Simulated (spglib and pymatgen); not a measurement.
Space group Amm2 (No. 38); a = 4.224 Å, b = 4.267 Å, c = 15.812 Å, α = 90.00°, β = 90.00°, γ = 90.00°

| atom | site | symmetry | x | y | z |
|---|---|---|---|---|---|
| Sm | 2a | mm2 | 0.0000 | 0.0000 | 0.8968 |
| Sm | 2b | mm2 | 0.5000 | 0.5000 | 0.6006 |
| Fe | 2a | mm2 | 0.0000 | 0.0000 | 0.6956 |
| Ge | 2a | mm2 | 0.0000 | 0.0000 | 0.5483 |
| Ge | 2b | mm2 | 0.5000 | 0.5000 | 0.9418 |
| Ge | 2a | mm2 | 0.0000 | 0.0000 | 0.2571 |
| Ge | 2b | mm2 | 0.5000 | 0.5000 | 0.2537 |

### Question
List the strongest reflections for Fe Kα radiation (λ = 1.93735 Å).

### Answer
Simulated powder pattern, Fe Kα, λ = 1.93735 Å (kinematic, ideal powder, no thermal factors, no anomalous dispersion; the 30 strongest lines at most, above 1 %, up to 2θ = 90°):

```tsv
2θ (°)	I/Imax (%)	hkl
26.52	1.2	(100)
27.20	5.0	(011)
28.37	1.0	(004)
30.14	12	(102)
33.96	6.2	(013)
38.35	9.4	(111)
39.22	1.3	(104)
43.13	16	(006)
43.60	100	(113)
44.82	20	(015)
51.35	16	(106)
52.84	2.5	(115)
54.00	21	(020)
54.60	21	(200)
62.05	1.1	(211)
63.09	3.5	(122)
65.52	6.1	(108)
65.88	2.0	(213)
71.49	7.5	(026)
72.00	7.4	(206)
73.20	6.1	(019)
73.23	10.0	(215)
77.74	9.8	(126)
79.41	7.4	(119)
80.39	14	(220)
89.87	5.7	(128)
```

The structure is the DFT-relaxed one (GGA, GGA+U or r2SCAN) of Materials Project entry mp-1219389. Analysis: spglib and pymatgen, 0.01 Å.
